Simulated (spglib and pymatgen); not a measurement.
Space group P4/nmm, origin choice 1 (No. 129); a = 3.1196 Å, b = 3.1196 Å, c = 13.9275 Å, α = 90.00°, β = 90.00°, γ = 90.00°

```csv
atom,site,symmetry,x,y,z
Ti,2c,4mm,0.5000,0.0000,0.4392
Ti,2c,4mm,0.0000,0.5000,0.1456
Cu,2c,4mm,0.5000,0.0000,0.0440
Cu,2c,4mm,0.5000,0.0000,0.2445
Cu,2c,4mm,0.0000,0.5000,0.3355
```

In the conventional cell, repeated periodically, the Ti atom at (0.5000, 0.0000, 0.4392) of the first cell is removed; no atom relaxes.

Q: What space group results, and how do the sites split?

A: Tetragonal, point group 4mm (order 8, from 16), Pearson symbol tP9. (No energy is implied.) Sites in one of the equivalent settings:

Space group P4mm (No. 99); a = b = 3.1196 Å, c = 13.9275 Å, α = β = γ = 90.00°

```tsv
atom	site	symmetry	x	y	z
Ti	1a	4mm	0.0000	0.0000	0.5608
Ti	1b	4mm	0.5000	0.5000	0.8544
Ti	1a	4mm	0.0000	0.0000	0.1456
Cu	1b	4mm	0.5000	0.5000	0.0440
Cu	1a	4mm	0.0000	0.0000	0.9560
Cu	1b	4mm	0.5000	0.5000	0.2445
Cu	1a	4mm	0.0000	0.0000	0.7555
Cu	1b	4mm	0.5000	0.5000	0.6645
Cu	1a	4mm	0.0000	0.0000	0.3355
```

Coordinates from mp-622570 of the Materials Project (computed, not measured). Worked out with spglib and pymatgen to 0.01 Å.
